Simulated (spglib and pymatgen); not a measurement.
**Al2W: a form to analyse**

```
CELL_PARAMETERS angstrom
      4.87287     0.00000     0.00000
     -2.43643     4.22003     0.00000
      0.00000     0.00000     6.78679
ATOMIC_POSITIONS crystal
  Al 0.83146 0.66291 0.50000
  Al 0.16855 0.83146 0.16667
  Al 0.33709 0.16855 0.83333
  Al 0.16854 0.33709 0.50000
  Al 0.83145 0.16854 0.16667
  Al 0.66291 0.83145 0.83333
  W  0.00000 0.50000 0.83333
  W  0.50000 0.00000 0.50000
  W  0.50000 0.50000 0.16667
```

**Question.** Compute the reciprocal basis b1, b2, b3 (a_i·b_j = 2π δ_ij).

**Answer.** rows in 1/Å:
```
1.2894  0.7444  0.0000
0.0000  1.4889  0.0000
0.0000  0.0000  0.9258
```

Zone volume 1.777 Å⁻³.

**Question.** How many irreducible k-points remain of a Γ-centred 8×8×5 mesh, with time reversal?

**Answer.** 30 of 320.

The structure is the DFT-relaxed one (GGA, GGA+U or r2SCAN) of Materials Project entry mp-12524. Analysis: spglib and pymatgen, 0.01 Å.
